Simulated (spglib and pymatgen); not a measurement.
This cell was written in a non-standard basis with a shifted origin.

```yaml
crystal:
  lattice:
    - [2.45042, 4.24425, -3.92720]
    - [4.90084, 0.00000, 3.92720]
    - [2.45042, -4.24425, 0.00000]
  atoms:
    - { symbol: Cu, position: [0.07845, 0.91964, 0.94411] }
    - { symbol: Cu, position: [0.57845, 0.41964, 0.44411] }
    - { symbol: Cu, position: [0.91179, 0.75297, 0.44411] }
    - { symbol: Cu, position: [0.41179, 0.25297, 0.94411] }
    - { symbol: Ni, position: [0.74512, 0.08630, 0.44411] }
    - { symbol: Ni, position: [0.24512, 0.58630, 0.94411] }
    - { symbol: Ni, position: [0.49512, 0.83630, 0.19411] }
    - { symbol: Ni, position: [0.74512, 0.08630, 0.94411] }
    - { symbol: Ni, position: [0.99512, 0.33630, 0.69411] }
    - { symbol: Ni, position: [0.24512, 0.58630, 0.44411] }
    - { symbol: Tb, position: [0.74512, 0.58630, 0.94411] }
    - { symbol: Tb, position: [0.24512, 0.08630, 0.44411] }
```

Q: What is the symmetry of this crystal? Give space group, standard cell and sites.

A: Hexagonal, point group 6/mmm, Pearson symbol hP6; the primitive cell holds 6 atoms. Sites, in one of the equivalent choices of origin:

Space group P6/mmm (No. 191); a = 4.9008 Å, b = 4.9008 Å, c = 3.9272 Å, α = 90.00°, β = 90.00°, γ = 120.00°

| atom | site | symmetry | x | y | z |
|---|---|---|---|---|---|
| Tb | 1a | 6/mmm | 0.0000 | 0.0000 | 0.0000 |
| Cu | 2c | -6m2 | 0.3333 | 0.6667 | 0.0000 |
| Ni | 3g | mmm | 0.5000 | 0.5000 | 0.5000 |

Coordinates from mp-1217570 of the Materials Project (computed, not measured). By spglib and pymatgen, symprec 0.01 Å.
